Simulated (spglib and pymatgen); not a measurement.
Total pair distribution g(r) of the ideal crystal, all pairs weighted alike, broadened by a Gaussian of σ = 0.08 Å:

```csv
r (Å),g(r)
2.3,0.00
2.4,0.02
2.5,0.50
2.6,3.44
2.7,5.73
2.8,2.65
2.9,1.84
3.0,2.08
3.1,1.03
3.2,0.68
3.3,0.44
3.4,0.10
3.5,0.03
3.6,0.19
3.7,0.80
3.8,1.40
3.9,0.84
4.0,0.29
4.1,0.07
4.2,0.22
4.3,0.66
4.4,0.91
4.5,1.69
4.6,2.10
4.7,1.31
4.8,0.99
4.9,0.90
5.0,1.46
5.1,2.01
5.2,1.48
5.3,0.92
5.4,0.61
5.5,0.84
5.6,1.36
5.7,0.85
5.8,0.46
5.9,0.62
6.0,0.61
```

Question: To which candidate does the pair distribution belong?
(A) Yb(Al5Ru)2, Cmcm (No. 63), a = 9.1367 Å, b = 10.2983 Å, c = 9.1052 Å, α = β = γ = 90.00°
(B) YbGa2Pd, Cmcm (No. 63), a = 4.4351 Å, b = 9.8686 Å, c = 6.8838 Å, α = β = γ = 90.00°
(C) Yb(SiRu)2, I4/mmm (No. 139), a = b = 4.2223 Å, c = 9.4318 Å, α = β = γ = 90.00°
(D) Yb2Ga10Ru3, P4/mbm (No. 127), a = b = 8.9410 Å, c = 6.3782 Å, α = β = γ = 90.00°

Answer: D, Yb2Ga10Ru3, P4/mbm (No. 127), a = b = 8.9410 Å, c = 6.3782 Å, α = β = γ = 90.00°

Other candidates: Yb(SiRu)2, DFT-relaxed, Materials Project mp-3415; Yb(Al5Ru)2, DFT-relaxed, Materials Project mp-1193161; YbGa2Pd, DFT-relaxed, Materials Project mp-972051.

Structure: Materials Project mp-644533, relaxed with DFT. By spglib and pymatgen, symprec 0.01 Å.
